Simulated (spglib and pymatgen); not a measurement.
Space group C2/c (No. 15); a = 11.0584 Å, b = 11.7602 Å, c = 5.6530 Å, α = 90.00°, β = 118.11°, γ = 90.00°

```tsv
atom	site	symmetry	x	y	z
Dy	8f	1	0.2675	0.1338	0.2614
Si	8f	1	0.1615	0.1044	0.6610
Si	4e	2	0.0000	0.2107	0.2500
Si	4e	2	0.0000	0.5117	0.2500
Si	4e	2	0.0000	0.2239	0.7500
Rh	8f	1	0.1008	0.3604	0.1267
Rh	4e	2	0.0000	0.0022	0.2500
```

Task: Which reflections appear in the electron diffraction pattern down [211]?

Result: one of each Friedel pair, out to 0.74 1/Å (kinematic intensities, thin crystal, no double diffraction; above 0.5 % of the strongest):

```csv
hkl,g (1/Å),d (Å),I (%)
2 -2 -2,0.393,2.545,5.1
2 -4 0,0.397,2.518,100
0 2 -2,0.436,2.295,0.9
3 -5 -1,0.507,1.971,2.4
1 1 -3,0.567,1.763,2.4
4 -6 -2,0.659,1.517,2.4
2 0 -4,0.728,1.373,3.6
2 -6 2,0.735,1.360,1.8
3 -7 1,0.740,1.352,1.7
```

Structure: Materials Project mp-1188825, relaxed with DFT. (spglib and pymatgen; tolerance 0.01 Å.)
